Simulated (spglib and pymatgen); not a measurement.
Space group C2/c (No. 15); a = 9.7303 Å, b = 5.4795 Å, c = 17.1503 Å, α = γ = 90.00°, β = 102.71°

| atom | site | symmetry | x | y | z |
|---|---|---|---|---|---|
| Na | 8f | 1 | 0.3186 | 0.0294 | 0.0480 |
| Na | 8f | 1 | 0.0009 | 0.0974 | 0.0971 |
| Na | 8f | 1 | 0.3499 | 0.1675 | 0.2153 |
| H | 8f | 1 | 0.0823 | 0.1478 | 0.2734 |
| P | 8f | 1 | 0.3428 | 0.1133 | 0.3868 |
| O | 4e | 2 | 0.0000 | 0.0408 | 0.2500 |
| O | 8f | 1 | 0.1017 | 0.2339 | 0.5357 |
| O | 8f | 1 | 0.0321 | 0.5255 | 0.1490 |
| O | 8f | 1 | 0.2421 | 0.2792 | 0.3251 |
| O | 8f | 1 | 0.2416 | 0.3867 | 0.0933 |

Q: Do the factor-group analysis of the Γ-point phonons.

A: Point group 2/m, 38 atoms in the primitive cell, 114 modes. Γ = 28Ag + 29Bg + 28Au + 29Bu. Acoustic: Au + 2Bu. IR active: 27Au + 27Bu. Raman active: 28Ag + 29Bg. Silent: none. (Labels as in phonopy's character tables, standard setting.)

Q: Can this crystal be polar, piezoelectric or chiral, and how many independent tensor components has it?

A: 
| Item | Result |
|---|---|
| Point group | 2/m |
| Centre of inversion | yes |
| Chiral (Sohncke) group | no |
| Spontaneous polarisation | forbidden |
| Dielectric tensor | 4 independent; non-zero ε11, ε22, ε33, ε13 |
| Piezoelectric tensor | all zero |
| Elastic tensor | 13 independent; non-zero C11, C12, C13, C15, C22, C23, C25, C33, C35, C44, C46, C55, C66 |

(Cartesian frame: b along y, a along x; Voigt indices.)

The structure is the DFT-relaxed one (GGA, GGA+U or r2SCAN) of Materials Project entry mp-722834. By spglib and pymatgen, symprec 0.01 Å.
